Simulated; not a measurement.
Consider the energy of one form of Si(CN2)2 over another. The value is E(A) − E(B), in meV per atom.

A: Si(CN2)2 (spinel, Fd-3m), 14 atoms in the cell; this is a structure built by hand that this text hasn't matched to a measured one, k-point mesh 8×8×8 on the run's own vectors.
```
C2N4Si
1.0
    0.00000     3.62758     3.62758
    3.62758     0.00000     3.62758
    3.62758     3.62758     0.00000
C Si N
4 2 8
Direct
  0.12500   0.12500   0.12500
  0.12500   0.62500   0.12500
  0.12500   0.12500   0.62500
  0.62500   0.12500   0.12500
  0.75000   0.75000   0.75000
  0.50000   0.50000   0.50000
  0.36129   0.36129   0.36129
  0.36129   0.91614   0.36129
  0.36129   0.36129   0.91614
  0.91614   0.36129   0.36129
  0.88871   0.88871   0.88871
  0.88871   0.33386   0.88871
  0.88871   0.88871   0.33386
  0.33386   0.88871   0.88871
```

B: Si(CN2)2 (Pn-3m), 14 atoms in the cell; this is a cell whose start was taken from, or built on, an entry of a structure database, and that this text hasn't matched to a measured one, k-point mesh 6×6×6 on the run's own vectors.
```xyz
14
Lattice="6.6848 0.0000 0.0000 0.0000 6.6848 0.0000 0.0000 0.0000 6.6848" Properties=species:S:1:pos:R:3 pbc="T T T"
Si     3.3424     3.3424     3.3424
Si     0.0000     0.0000     0.0000
C      5.0136     1.6712     1.6712
C      1.6712     1.6712     5.0136
C      1.6712     5.0136     1.6712
C      5.0136     5.0136     5.0136
N      0.9734     5.7114     0.9734
N      4.3158     4.3158     4.3158
N      5.7114     0.9734     0.9734
N      2.3690     2.3690     4.3158
N      0.9734     0.9734     5.7114
N      4.3158     2.3690     2.3690
N      5.7114     5.7114     5.7114
N      2.3690     4.3158     2.3690
```

Computed with an electronic-structure code (plane waves, PAW), the program's default PAW set, cutoff 420 eV. The structures are at rest with PBE; other levels are single points on them. HSE06 runs on coarser k-point meshes, mended by the PBE difference between the two meshes. Neutral cells; Fermi-Dirac smearing of at most 0.05 eV in the solids, energies taken to zero width. The lattices are those relaxed with PBE, so at other levels the solids can be strained, which adds to the spread. A dispersion term (D3(BJ), or D4 for r2SCAN) was computed beside these levels and is taken off wherever the name lacks it. No zero-point or thermal terms. The structures are the rest points that the relaxations reached, not proven lowest. No phonons were computed, so the higher form may be unstable once its symmetry is let go.

**Question.** Estimate the value that PBE returns for this input.

**Answer.** 1475 meV/atom for A less B, so Si(CN2)2 (Pn-3m) (B) lies lower.

**Question.** What do the other levels give, and how wide is the spread?

**Answer.** 
```tsv
Functional	value (meV/atom)	less PBE
HSE06	1577	102
```

The levels shown span 102 meV/atom, from PBE (1475) to HSE06 (1577).

The program is an electronic-structure code.
